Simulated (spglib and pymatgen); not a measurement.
## DySeClO3 in Pnma

Space group Pnma (No. 62); a = 7.2981 Å, b = 7.0224 Å, c = 8.8878 Å, α = β = γ = 90.00°

```json
[
 {"atom": "Dy", "site": "4c", "symmetry": ".m.", "x": "0.1053", "y": "0.2500", "z": "0.4609"},
 {"atom": "Se", "site": "4c", "symmetry": ".m.", "x": "0.2093", "y": "0.2500", "z": "0.8674"},
 {"atom": "Cl", "site": "4c", "symmetry": ".m.", "x": "0.4429", "y": "0.2500", "z": "0.3179"},
 {"atom": "O", "site": "8d", "symmetry": "1", "x": "0.1416", "y": "0.5726", "z": "0.4328"},
 {"atom": "O", "site": "4c", "symmetry": ".m.", "x": "0.2483", "y": "0.7500", "z": "0.1792"}
]
```

### Question
Do the factor-group analysis of the Γ-point phonons.

### Answer
Point group mmm, 24 atoms in the primitive cell, 72 modes. Γ = 11Ag + 7B1g + 11B2g + 7B3g + 7Au + 11B1u + 7B2u + 11B3u. Acoustic: B1u + B2u + B3u. IR active: 10B1u + 6B2u + 10B3u. Raman active: 11Ag + 7B1g + 11B2g + 7B3g. Silent: 7Au. (Labels as in phonopy's character tables, standard setting.)

Coordinates from mp-558257 of the Materials Project (computed, not measured). Analysis: spglib and pymatgen, 0.01 Å.
